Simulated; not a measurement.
DFT, r2SCAN, plane waves, the program's default PAW files: CsPbBr3, atoms displaced (from the phase in space group 221, mp-600089) (Br3CsPb), 5 atoms. Basis and mesh were picked for this test and aren't claimed converged.

```yaml
cell: 5.95, 5.95, 5.95 Å; 90, 90, 90°
distance_to_the_nearest_atom: 2.95 to 4.16 Å
task: single point
k mesh: 4×4×4
hamiltonian.xc: r2scan
kind_of_files: paw
scf.occupations.method: fermi_dirac
scf.occupations.width: 0.05 eV
output.forces: true
binding of workers (--pin): off
k-point pools (--kpoint-pools): 1
memory maximum (--max-ram): 8GiB
accuracy: medium (default)
basis.precision: auto (default)
basis.xc_grid: 4 (default)
scf.mixing.algorithm: auto (default)
scf.mixing.preconditioner: auto (default)
scf.convergence.dr2_threshold: 2.10499e-07 (default)
scf.lower_state_search: light (default)
k-points after symmetry: 36
bands_at_the_start: 27
electrons: 44
plane waves at Γ: 5377
cutoff (eV): 500
FFT grid: 45×45×45
symmetry_operations: 1
```

One run each.

All on 4 threads. Base settings, kept where nothing else is said: scf.eigensolver.kind = auto (default), scf.eigensolver.cushion = auto (default), scf.eigensolver.full_accuracy = false (default), scf.algorithm = auto (default) (scf.eigensolver.max_subspace_factor, scf.eigensolver.real_solve not set). The settings tried:
- scf.eigensolver.kind = davidson, scf.eigensolver.cushion = true
- scf.algorithm = density_mixing
- scf.eigensolver.full_accuracy = true
- scf.eigensolver.kind = davidson, scf.eigensolver.max_subspace_factor = 2
- the base settings
- scf.eigensolver.real_solve = false
- scf.eigensolver.kind = davidson
- scf.eigensolver.kind = davidson, scf.eigensolver.max_subspace_factor = 6
- scf.algorithm = direct_min

Predict which of these converge in the fewest applications of H to a band.

Fewest applications of H to a band, with those close behind: scf.eigensolver.real_solve = false (17780); the base settings (17867); scf.algorithm = density_mixing (17867). Most among those that reach the base run's result: scf.algorithm = direct_min (49223). All converged.

```tsv
setting	applications of H to a band	SCF iterations (all cycles of the run, searches included)	end
scf.eigensolver.real_solve = false	17780	6	converged
the base settings	17867	6	converged
scf.algorithm = density_mixing	17867	6	converged
scf.eigensolver.kind = davidson	24833	6	converged
scf.eigensolver.kind = davidson, scf.eigensolver.max_subspace_factor = 6	25672	7	converged
scf.eigensolver.kind = davidson, scf.eigensolver.cushion = true	25718	6	converged
scf.eigensolver.kind = davidson, scf.eigensolver.max_subspace_factor = 2	27393	6	converged
scf.eigensolver.full_accuracy = true	39785	6	converged
scf.algorithm = direct_min	49223	6	converged
```

An iteration's cost differs between solvers, so these counts don't give the time.

Keys are those of the program.
